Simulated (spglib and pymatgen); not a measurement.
Space group Imma (No. 74); a = 4.909 Å, b = 7.083 Å, c = 8.223 Å, α = β = γ = 90.00°

| atom | site | symmetry | x | y | z |
|---|---|---|---|---|---|
| La | 4e | mm2 | 0.0000 | 0.2500 | 0.5739 |
| Ni | 8g | .2. | 0.2500 | 0.0738 | 0.2500 |
| Ni | 4a | 2/m.. | 0.0000 | 0.0000 | 0.0000 |
| B | 4e | mm2 | 0.0000 | 0.2500 | 0.1315 |

In the conventional cell, repeated periodically, the Ni atom at (0.0000, 0.0000, 0.0000) of the first cell is removed; no atom relaxes.

### Question
What space group results, and how do the sites split?

### Answer
Monoclinic, point group 2/m (order 4, from 8), Pearson symbol mP19. Sites in one of the equivalent settings:

Space group P2/m (No. 10); a = 7.083 Å, b = 4.909 Å, c = 8.223 Å, α = 90.00°, β = 90.00°, γ = 90.00°

```csv
atom,site,symmetry,x,y,z
La,2m,m,0.2500,0.0000,0.5739
Ni,4o,1,0.0738,0.2500,0.2500
Ni,1f,2/m,0.0000,0.5000,0.5000
B,2n,m,0.2500,0.5000,0.3685
La,2n,m,0.7500,0.5000,0.0739
Ni,4o,1,0.4262,0.2500,0.2500
Ni,1h,2/m,0.5000,0.5000,0.5000
Ni,1d,2/m,0.5000,0.0000,0.0000
B,2m,m,0.2500,0.0000,0.1315
```

The structure is the DFT-relaxed one (GGA, GGA+U or r2SCAN) of Materials Project entry mp-1205795. Worked out with spglib and pymatgen to 0.01 Å.
